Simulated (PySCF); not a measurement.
C₂H₄F, SMILES [CH2]CF, multiplicity 2.

The structure is a stationary point at TPSSh-D3(BJ)/def2-TZVP. The isomer is the one that the SMILES or the coordinates give; other isomers of the formula were not compared.

The numbers are results of PySCF with SMD-B3LYP/6-31G*, not measurements.

Solvation free energies are E(SMD) − E(gas) at the gas-phase geometry, for 1 M in both phases. In vacuum the dipole moment is 1.82 D.

Q: Rank water, N,N-dimethylformamide, 1-octanol by solvation free energy, most negative first.

A: N,N-dimethylformamide (-2.1 kcal/mol), 1-octanol (-1.9 kcal/mol), water (0.0 kcal/mol)
